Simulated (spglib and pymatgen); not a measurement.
This cell was written in a non-standard basis with a shifted origin.

```
CELL_PARAMETERS angstrom
     -4.95305     2.85964     3.94602
     -1.65102     2.85964     3.94602
      1.65102     2.85964     0.00000
ATOMIC_POSITIONS crystal
  B  0.84475 0.73307 0.56492
  B  0.51142 0.06640 0.89825
  Gd 0.67808 0.39973 0.73158
```

Task: Find the space group, the conventional cell and the occupied Wyckoff positions.

Result: Hexagonal, point group 6/mmm, Pearson symbol hP3; the primitive cell holds 3 atoms. Sites, in one of the equivalent choices of origin:

Space group P6/mmm (No. 191); a = b = 3.3020 Å, c = 3.9460 Å, α = β = 90.00°, γ = 120.00°

| atom | site | symmetry | x | y | z |
|---|---|---|---|---|---|
| Gd | 1a | 6/mmm | 0.0000 | 0.0000 | 0.0000 |
| B | 2d | -6m2 | 0.3333 | 0.6667 | 0.5000 |

Coordinates from mp-425 of the Materials Project (computed, not measured). Analysis: spglib and pymatgen, 0.01 Å.
